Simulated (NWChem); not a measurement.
|  | SMILES | formula | geometry optimised at |
|---|---|---|---|
| A | [SiH3]/C=C(\F)Cl | C2H4ClFSi | B3LYP/6-31G* (spherical d) |
| B | F/C=C\[SiH2]Cl | C2H4ClFSi | B3LYP/6-31G* (spherical d) |
| C | C1=CCOC1 | C4H6O | B3LYP/6-31G* (spherical d) |
| D | F/C=C(/[SiH3])Cl | C2H4ClFSi | B3LYP/6-31G* (spherical d) |

**Question.** Rank by solvation free energy in water, lowest first, as NWChem gives it at B3LYP/6-31G* with SMD on gas-phase geometries. Flexible species stand in one conformer each, which need not be the lowest.

**Answer.** C (-2.6 kcal/mol), B (0.8 kcal/mol), D (1.5 kcal/mol), A (2.9 kcal/mol)
